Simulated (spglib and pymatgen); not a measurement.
**SrHfO3 in Pnma**

Space group Pnma (No. 62); a = 5.777 Å, b = 8.141 Å, c = 5.761 Å, α = β = γ = 90.00°

| atom | site | symmetry | x | y | z |
|---|---|---|---|---|---|
| Sr | 4c | .m. | 0.0244 | 0.2500 | 0.9948 |
| Hf | 4b | -1 | 0.0000 | 0.0000 | 0.5000 |
| O | 8d | 1 | 0.2193 | 0.5348 | 0.2193 |
| O | 4c | .m. | 0.4866 | 0.2500 | 0.0663 |

The cell is strained by +3 % along [010]; perpendicular directions and fractional coordinates are kept.

Task: Give the symmetry of the changed crystal and its independent sites.

Result: Orthorhombic, point group mmm (order 8, from 8), Pearson symbol oP20. (No energy is implied.) Sites in one of the equivalent settings:

Space group Pnma (No. 62); a = 5.7770 Å, b = 8.3849 Å, c = 5.7605 Å, α = 90.00°, β = 90.00°, γ = 90.00°

| atom | site | symmetry | x | y | z |
|---|---|---|---|---|---|
| Sr | 4c | .m. | 0.0244 | 0.2500 | 0.9948 |
| Hf | 4b | -1 | 0.0000 | 0.0000 | 0.5000 |
| O | 8d | 1 | 0.2193 | 0.5348 | 0.2193 |
| O | 4c | .m. | 0.4866 | 0.2500 | 0.0663 |

Coordinates from mp-3378 of the Materials Project (computed, not measured). Analysis: spglib and pymatgen, 0.01 Å.
